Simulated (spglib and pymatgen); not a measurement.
## Ba2LaNbO6: a form to analyse

An unreduced description of a crystal follows.

```
CELL_PARAMETERS angstrom
     -5.06382    -0.78118     3.49933
     -4.97614     3.79560    -6.11305
     -5.48853    -1.22647    -2.62100
ATOMIC_POSITIONS crystal
  Ba 0.59945 0.34617 0.43275
  Ba 0.58401 0.83851 0.43263
  La 0.09173 0.59234 0.43269
  Nb 0.09173 0.09234 0.43269
  O  0.08610 0.35774 0.36132
  O  0.09736 0.82694 0.50406
  O  0.16067 0.93339 0.81953
  O  0.55116 0.35774 0.89626
  O  0.02279 0.25129 0.04585
  O  0.63230 0.82694 0.96912
```

What is the symmetry of this crystal? Give space group, standard cell and sites.

Monoclinic, point group 2/m, Pearson symbol mS20; the primitive cell holds 10 atoms. Sites, in one of the equivalent choices of origin:

Space group C2/m (No. 12); a = 10.6243 Å, b = 6.1512 Å, c = 6.2210 Å, α = γ = 90.00°, β = 124.97°

| atom | site | symmetry | x | y | z |
|---|---|---|---|---|---|
| Ba | 4i | m | 0.2461 | 0.0000 | 0.2384 |
| La | 2c | 2/m | 0.5000 | 0.5000 | 0.5000 |
| Nb | 2b | 2/m | 0.0000 | 0.5000 | 0.0000 |
| O | 4i | m | 0.2721 | 0.0000 | 0.7032 |
| O | 8j | 1 | 0.4615 | 0.2325 | 0.1884 |

Structure: Materials Project mp-553281, relaxed with DFT. Worked out with spglib and pymatgen to 0.01 Å.
